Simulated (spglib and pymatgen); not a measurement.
DyTiGe: a form to analyse

```
CELL_PARAMETERS angstrom
      4.03235     0.00000     0.00000
      0.00000     4.03235     0.00000
      0.00000     0.00000     7.72231
ATOMIC_POSITIONS crystal
  Dy 0.00000 0.50000 0.34781
  Dy 0.50000 0.00000 0.65219
  Ti 0.50000 0.50000 0.00000
  Ti 0.00000 0.00000 0.00000
  Ge 0.50000 0.00000 0.24247
  Ge 0.00000 0.50000 0.75753
```

Find the space group, the conventional cell and the occupied Wyckoff positions.

Tetragonal, point group 4/mmm, Pearson symbol tP6; the primitive cell holds 6 atoms. Sites, in one of the equivalent choices of origin:

Space group P4/nmm, origin choice 1 (No. 129); a = b = 4.0324 Å, c = 7.7223 Å, α = β = γ = 90.00°

```csv
atom,site,symmetry,x,y,z
Dy,2c,4mm,0.0000,0.5000,0.3478
Ti,2a,-4m2,0.0000,0.0000,0.0000
Ge,2c,4mm,0.5000,0.0000,0.2425
```

Structure: Materials Project mp-20626, relaxed with DFT. (spglib and pymatgen; tolerance 0.01 Å.)
